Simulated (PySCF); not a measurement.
Gas-phase reaction: 5 SiHCl + H3SiOH ⇌ SiOCl2 + SiHCl3 + 4 SiH2

Energies from PySCF, thermal terms from the rigid-rotor harmonic-oscillator model, ideal gas at 1 bar. † marks an energy on the PBE0/def2-TZVP geometry and frequencies. CCSD(T) freezes the core. All species are closed-shell singlets. SiHCl, H3SiOH, SiOCl2: computed as isolated molecules; such fragments, hydroxides, amides, oligomers or adducts are transient or little studied in the gas. CCSD(T) isn't extrapolated to the basis-set limit; its ΔH°(298 K) is 109.7 kJ in def2-SVP and 109.1 kJ in def2-TZVPP. The harmonic model lacks anharmonicity and excited electronic states, which grow with temperature; levels with a mode under 35 cm⁻¹ are left out. Internal rotation in H3SiOH is treated as a harmonic vibration of one conformer, which makes the entropy rough.

ΔH° and ΔS° at 298 K: CCSD(T)/def2-TZVPP† 109 kJ, -69 J/K; PBE0/def2-QZVP† 136 kJ, -69 J/K; PBE0/def2-SVP† 137 kJ, -69 J/K.

### Question
With the heat capacities included, give log10 K (1 bar) at 500, 800, 1000, 1200, 1600 K from CCSD(T)/def2-TZVPP†, PBE0/def2-QZVP†, PBE0/def2-SVP†.

### Answer
```
T (K)  CCSD(T)/def2-TZVPP†  PBE0/def2-QZVP†  PBE0/def2-SVP†
-----  -------------------  ---------------  --------------
500                  -14.9            -17.7           -17.8
800                  -10.5            -12.2           -12.3
1000                  -9.0            -10.4           -10.5
1200                  -8.0             -9.2            -9.2
1600                  -6.7             -7.6            -7.6
```
